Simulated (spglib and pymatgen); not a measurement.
## Ca₂RuO₄: one structure

Space group Pbca (No. 61); a = 5.3854 Å, b = 5.4226 Å, c = 12.0925 Å, α = 90.00°, β = 90.00°, γ = 90.00°

```json
[
 {"atom": "Ca", "site": "8c", "symmetry": "1", "x": "0.0107", "y": "0.0444", "z": "0.3493"},
 {"atom": "Ru", "site": "4a", "symmetry": "-1", "x": "0.0000", "y": "0.0000", "z": "0.0000"},
 {"atom": "O", "site": "8c", "symmetry": "1", "x": "0.1984", "y": "0.3003", "z": "0.0222"},
 {"atom": "O", "site": "8c", "symmetry": "1", "x": "0.0578", "y": "0.4843", "z": "0.3339"}
]
```

Primitive lattice vectors (Å):
```
 5.3854   0.0000   0.0000
 0.0000   5.4226   0.0000
 0.0000   0.0000  12.0925
```

Question: Compute the reciprocal basis b1, b2, b3 (a_i·b_j = 2π δ_ij).

Answer: rows in 1/Å:
```
1.1667  0.0000  0.0000
0.0000  1.1587  0.0000
0.0000  0.0000  0.5196
```

Zone volume 0.7024 Å⁻³.

Question: Reduce the Γ-centred 4×4×2 Monkhorst–Pack mesh by symmetry and time reversal: how many points are left?

Answer: 18 of 32.

Structure: Materials Project mp-21466, relaxed with DFT. Worked out with spglib and pymatgen to 0.01 Å.
